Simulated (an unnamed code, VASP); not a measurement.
# ZrSnO3 in two plane-wave programs

Wanted: the spread between two codes on one cell, functional and k mesh. The cell is generated by rule, not measured, and may not be a known phase. The two relaxations start from unlike cells of this crystal (the structure described is the unnamed code's start), so only their ends are compared.

Calculated with the unnamed code; plane waves, with VASP 6.6.1 beside it; PBEsol.

The structure was built from a prototype and need not be the compound's stable phase.

**1. The structure**

The structure is trigonal, space group R-3c (No. 167). Conventional cell: a = 5.839 Å, b = 5.839 Å, c = 14.302 Å, α = 90.00°, β = 90.00°, γ = 120.00°. Nearest to Sn lie 3 O at 2.47 Å. Nearest to Zr lie 6 O at 2.11 Å. O has 2 Zr at 2.11 Å and 1 Sn at 2.47 Å nearest. Farther neighbours and most contacts between anions are not listed.

**2. The unnamed code: relaxation of cell and atoms, PBEsol**

The unnamed code runs on its PAW soft_1 files.

The relaxed volume is the usual yardstick between codes: in a stiff, nearly cubic crystal its relative difference is about their pressure difference at one cell divided by the bulk modulus.

File input.yaml:

```yaml
crystal:
  lattice:
    - [4.1285276815, 4.1285276815, 0.0]
    - [4.1285276815, 0.0, 4.1285276815]
    - [4.1285276815, 0.0, -4.1285276815]
  atoms:
    - { symbol: Sn, position: [0.0, 0.0, 0.0] }
    - { symbol: Sn, position: [0.0, 0.5, 0.5] }
    - { symbol: Zr, position: [0.5, 0.25, 0.75] }
    - { symbol: Zr, position: [0.5, 0.75, 0.25] }
    - { symbol: O, position: [0.4229269909, 0.0, 0.0] }
    - { symbol: O, position: [0.5770730091, 0.5, 0.5] }
    - { symbol: O, position: [0.0, 0.5770730091, 0.0] }
    - { symbol: O, position: [0.0, -0.0770730091, 0.5] }
    - { symbol: O, position: [0.4229269909, 0.0770730091, 0.5] }
    - { symbol: O, position: [0.5770730091, 0.4229269909, 0.0] }
kpoints:
  mp_grid: { grid: [8, 8, 8] }
hamiltonian:
  xc: pbesol
  pseudopotentials: { kind: paw, paw: { folder: soft_1 }, xc_functional: pbe }
scf:
  occupations: { method: fixed }
output:
  forces: true
  stress: true
  eigenvalues: true
relax:
  adjacent_minimum: "off"
  f_tol: 0.002
  max_steps: 120
  cell: { stress_tol: 0.03 }
```

Command:

```bash
$ dft run input.yaml --threads 8 --pin off --max-ram 16384MiB --backend cpu --events-out ev --progress --plain --runs-dir out
```

Numbers of over 12 decimals in the logs are rounded to 6 here.

Log:

```text
Engine: dft, x86_64-unknown-linux-gnu
Pseudopotentials: kind: paw
Pseudopotential: Sn, paw, valence charge 14, recommended cutoff 420 eV (normal), soft_1/Sn.paw
Pseudopotential: Zr, paw, valence charge 12, recommended cutoff 420 eV (normal), soft_1/Zr.paw
Pseudopotential: O, paw, valence charge 6, recommended cutoff 420 eV (normal), soft_1/O.paw
Functional definition: PBEsol
  exchange = pbesol_x
  correlation = pbesol_c
Crystal: 10 atoms, lattice volume = 140.739 Å³
Basis set: ecut = 420 eV, 2733 PW (Γ), exchange–correlation on 80×80×80 points (8 copies of the dense FFT grid, shifted against one another)
Bands: 54, of which v1, the nominal top of the filled ones, is band 44 counted from 1 (43 counted from 0)
Symmetry: 12 space group operations
Space group: R-3c (ITA 167), of the structure as read, at distance tolerance 5.2e-5 Å
k-points: 65 of 512
Non-local potential: Sn, projectors of the file, l = 0: 2, l = 1: 2, l = 2: 2, l = 3: 1
Non-local potential: Zr, projectors of the file, l = 0: 3, l = 1: 2, l = 2: 2, l = 3: 1
Non-local potential: O, projectors of the file, l = 0: 2, l = 1: 2, l = 2: 1
PAW form: soft (Blöchl's): semilocal exchange-correlation on the pseudo side does not see the compensation charge
PAW frozen core: Sn, regenerated for the run's functional, and the local potential with it (the file was generated under x = pbe(κ = 0.804, μ = 0.219515), c = pbe(β = 0.066725))
PAW frozen core: Zr, regenerated for the run's functional, and the local potential with it (the file was generated under x = pbe(κ = 0.804, μ = 0.219515), c = pbe(β = 0.066725))
PAW frozen core: O, regenerated for the run's functional, and the local potential with it (the file was generated under x = pbe(κ = 0.804, μ = 0.219515), c = pbe(β = 0.066725))
PAW one-centre angular grid: Sn, 590 points (default); XC on 64 Gauss nodes
PAW one-centre angular grid: Zr, 590 points (default); XC on 64 Gauss nodes
PAW one-centre angular grid: O, 110 points (default); XC on 64 Gauss nodes
Initial density: superposition of atomic densities (chi_scale 0.1, normalization cell, long waves kept (reshape's long-wave potential 0.00 eV rms))
Initial wavefunctions: pseudopotential atomic-orbital guess
Functional: x = pbesol(κ = 0.804, μ = 0.123457), c = pbesol(β = 0.046)
SCF iter   1: F=—  HF=-23531.820343 eV  |F-HF|=—  |Δ(HF+E_count)|=         —  Δρ=4.80e-2  dr2=3.20e0  ethr=3.10e-3  ⟨swp⟩=4.8  Hψ=11475  notcnv=0  defer=463
preconditioner: auto → Resta (q_TF=auto, 2.523 Å⁻¹)  ε∞=4.0  [insulator: Δε(μ)=1.705 eV  Ē_g=16.688 eV  n_scr=26 (ndim 8)  ℏωp=28.7 eV  f_vac=0.000  ε∞_Penn≈4.0]
SCF iter   2: F=—  HF=-23531.280603 eV  |F-HF|=—  |Δ(HF+E_count)|=   5.40e-1  Δρ=2.52e-2  dr2=9.48e-1  ethr=3.10e-3  ⟨swp⟩=2.0  Hψ=4353  notcnv=0  defer=413
SCF iter   3: F=—  HF=-23531.178912 eV  |F-HF|=—  |Δ(HF+E_count)|=   1.02e-1  Δρ=1.79e-2  dr2=3.09e-1  ethr=1.08e-3  ⟨swp⟩=2.4  Hψ=5225  notcnv=0  defer=500
SCF iter   4: F=—  HF=-23531.114103 eV  |F-HF|=—  |Δ(HF+E_count)|=   6.48e-2  Δρ=2.41e-3  dr2=7.97e-3  ethr=3.51e-4  ⟨swp⟩=2.0  Hψ=5291  notcnv=0  defer=502
SCF iter   5: F=—  HF=-23531.116255 eV  |F-HF|=—  |Δ(HF+E_count)|=   2.15e-3  Δρ=6.74e-4  dr2=4.28e-4  ethr=9.06e-6  ⟨swp⟩=2.0  Hψ=6099  notcnv=0  defer=517
SCF iter   6: F=—  HF=-23531.116567 eV  |F-HF|=—  |Δ(HF+E_count)|=   3.12e-4  Δρ=9.67e-5  dr2=1.31e-5  ethr=4.86e-7  ⟨swp⟩=2.0  Hψ=5241  notcnv=0  defer=501
SCF iter   7: F=—  HF=-23531.116579 eV  |F-HF|=—  |Δ(HF+E_count)|=   1.17e-5  Δρ=2.68e-5  dr2=1.36e-6  ethr=1.49e-8  ⟨swp⟩=2.0  Hψ=5666  notcnv=0  defer=256
SCF iter   8: F=-23531.116579 eV  HF=-23531.116579 eV  |F-HF|=2.33e-8  |Δ(HF+E_count)|=   4.78e-8  Δρ=6.76e-6  dr2=4.96e-8  ethr=1.14e-10  ⟨swp⟩=11.2  Hψ=21889  notcnv=0
SCF 1 converged in 8 iterations: F = -23531.116579 eV  dr2 = 4.96e-8
  greatest PAW one-centre occupation: 0.996 electrons in one spin orbital (limit 2), on the Zr atom at site 3 (counted from 0), in its partial waves of l = 0
relax step   1: F+E_penalty+E_count = -23531.11657864 eV  Δ(F+E_penalty+E_count) = +0.000e0 eV  max|allowed force component| = 1.536e-2 eV/Å  Δτ_max = 0.0000 Å  P = -4.379 GPa  Ω = 140.739 Å³  (8 SCF iters, dr2 threshold 1.00e-7 eV, accepted)
[...]
relax step   7: F+E_penalty+E_count = -23531.17756498 eV  Δ(F+E_penalty+E_count) = -2.146e-4 eV  max|allowed force component| = 1.742e-5 eV/Å  Δτ_max = 0.0004 Å  P = -0.003 GPa  Ω = 136.614 Å³  energy of the carried Pulay correction = +1.817e-4 eV  (4 SCF iters, dr2 threshold 3.93e-8 eV, accepted)
[...]
relax step   8: F+E_penalty+E_count = -23531.17736163 eV  Δ(F+E_penalty+E_count) = +2.033e-4 eV  max|allowed force component| = 4.535e-6 eV/Å  Δτ_max = 0.0000 Å  P = -0.005 GPa  Ω = 136.614 Å³  stress off target by 5.63e-3 GPa  SCF on the basis re-selected at this cell (its energy is not comparable with the rows above)  (5 SCF iters)
basis re-selected at this cell: Δ(F+E_penalty+E_count) = +2.033e-4 eV, ΔP = -0.002 GPa vs the last step (what re-selecting the basis moved, of the pressure what is left beyond the Pulay correction that the steps carried, after the strain that the cell walked since its last selection, with what the two solves' SCF thresholds leave and, on support functions, any second-order correction that the steps lacked; it is no m [...]
SCF converged after 5 iterations
Free energy (F): -23531.177362 eV
Harris-Foulkes:  -23531.177362 eV  (|F-HF|=0.00e0)
Internal energy: -23531.177362 eV  (E = F + TS)
E sigma→0 (E₀):  -23531.177362 eV
Fermi energy:    10.650574 eV
--- Per-component energies (eV) ---
  E_band       = -337.057978
  E_kinetic    = 1973.010848
  E_local      = -4803.889913  (includes V_loc(G=0)·N_el)
  E_nonlocal   = 756.739060
  E_hartree    = 1947.973118
  E_xc         = -984.460893
  E_vxc        = -1073.855059  (∫ρ·V_xc dr)
  E_paw        = -15344.697741  (= ΣΔE_a)
  E_vpaw       = -1085.014280  (= ΣTr[D̂ρ^β])
  E_aug_tail   = 0.005140  (compensation charges beyond the density's cutoff)
  E_ewald      = -7076.969830
  E_core_change = 1.112849  (= ΣΔE_core)
  E_smearing   = -0.000000  (= −TS)
  E_closure    = -0.000000  (closes the sum)
  Σ components = -23531.177362   (vs F -23531.177362, Δ=0.00e0)
--- Forces (eV/Å), atoms counted from 1 ---
  atom   1  Sn    -0.00000000    -0.00000000     0.00000000
  atom   2  Sn     0.00000000     0.00000000    -0.00000000
  atom   3  Zr    -0.00000000     0.00000000     0.00000000
  atom   4  Zr    -0.00000000     0.00000000    -0.00000000
  atom   5  O     -0.00000454    -0.00000454    -0.00000000
  atom   6  O      0.00000454     0.00000454     0.00000000
  atom   7  O      0.00000454    -0.00000000     0.00000454
  atom   8  O     -0.00000454     0.00000000    -0.00000454
  atom   9  O      0.00000000    -0.00000454     0.00000454
  atom  10  O     -0.00000000     0.00000454    -0.00000454
  max |Σ_I F_I| component: 3.01e-17 eV/Å
--- Stress (GPa, compression-positive) ---
       -0.004895      -0.000730      -0.000730
       -0.000730      -0.004895       0.000730
       -0.000730       0.000730      -0.004895
  P = ⅓ Tr σ = -0.0049 GPa (-0.049 kbar)
--- Band table (eV; the first three rows and the last of 65) ---
  k-point 0: bands = [... 40 lower, 8.9263, 8.9834, 9.3291, 9.7320, 13.1801, 13.1801, 13.1954, 15.2139, ... 6 higher]
  k-point 1: bands = [... 40 lower, 8.9469, 8.9469, 9.4166, 9.7927, 13.2934, 13.3369, 13.3369, 15.0097, ... 6 higher]
  k-point 2: bands = [... 40 lower, 8.8741, 8.8741, 9.5597, 9.9650, 13.3654, 13.7296, 13.7296, 13.9210, ... 6 higher]
  k-point 64: bands = [... 40 lower, 8.6178, 8.7039, 9.8337, 10.1947, 13.0364, 13.4706, 13.8916, 14.0205, ... 6 higher]
--- Relaxed structure (6 steps of the walk, 6 accepted, 2 SCFs on fresh bases) ---
  F+E_penalty+E_count = -23531.17736163 eV   max|allowed force component| = 4.535e-6 eV/Å   (the final SCF, on the basis selected at the relaxed cell)
  cell:  # Å, volume = 136.6143 Å³
    - [4.104330, 4.104330, 3.469446951953614e-18]
    - [4.104330, 1.3877787807814457e-17, 4.104330]
    - [4.071385, 0.032945, -4.071385]
  atoms:
    - { symbol: Sn, position: [0, 0, 0] }
    - { symbol: Sn, position: [-4.472333961502706e-19, 0.500000, 0.5] }
    - { symbol: Zr, position: [0.500000, 0.250000, 0.750000] }
    - { symbol: Zr, position: [0.500000, 0.750000, 0.250000] }
    - { symbol: O, position: [0.419358, 3.1543498145148063e-19, -3.205815206577253e-19] }
    - { symbol: O, position: [0.580642, 0.500000, 0.500000] }
    - { symbol: O, position: [-4.336808689942018e-19, 0.580642, 0.0] }
    - { symbol: O, position: [8.673617379884035e-19, -0.080642, 0.500000] }
    - { symbol: O, position: [0.419358, 0.080642, 0.5] }
    - { symbol: O, position: [0.580642, 0.419358, -8.326672684688674e-17] }
```

Run time: 16 s. Hardware: 8 threads of Intel Xeon 6975P-C (Granite Rapids), shared host; peak memory 0.96 GiB.

[end of part 1 of 2]

[Lines on the potential files, build, host, timing and source positions are cut from VASP's logs without a mark.]

[Logs are printed without paths, hosts, clocks, repeated set-up lines and the standing remarks that a program may print on its own settings, such as how far it seeks lower states.]

[Hosts, paths, dates, database ids (printed as entryN), source tags and the programs' standing remarks are cut or masked in the printed files.]

[VASP runs that did not converge can be left out without a line of their own.]
